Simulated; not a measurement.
The multiplicity was assumed; other spin states weren't computed. The geometry has C3v symmetry (within 0.05 Å) and had no frequency check at the DFT level, so a distortion to lower symmetry isn't ruled out.

Cartesian coordinates (Å):
```xyz
14

Al     0.0945    -0.2732     0.0491
Al    -1.1703     1.6583     1.3081
Al     1.0542     2.0866    -0.6040
Al    -0.7150    -2.7289     0.7022
Al     1.7032    -1.7314     1.5984
Al    -1.5333     1.0158    -1.5649
Al     1.4827     1.0039     1.9512
Al    -0.6644    -0.7205     2.5966
Al     1.3628    -2.3329    -1.0746
Al    -1.2248    -1.7076    -1.8131
Al     0.9209     0.0053    -2.4845
Al     2.7549    -0.0632    -0.3359
Al    -2.5242    -0.6505     0.4658
K     -1.5411     4.4382    -0.7944
```
Charge 0, spin multiplicity 1.

### Question
What total energy, HOMO, dipole moment, HOMO–LUMO gap and LUMO does CAM-B3LYP-D3(BJ)/def2-SVPD // B3LYP-D3(BJ)/def2-SVP give?

### Answer

The total energy is -102059.91 eV and the HOMO comes out as -5.95 eV. The dipole moment comes out as 10.52 D. The HOMO–LUMO gap is 4.33 eV and the LUMO is -1.62 eV.
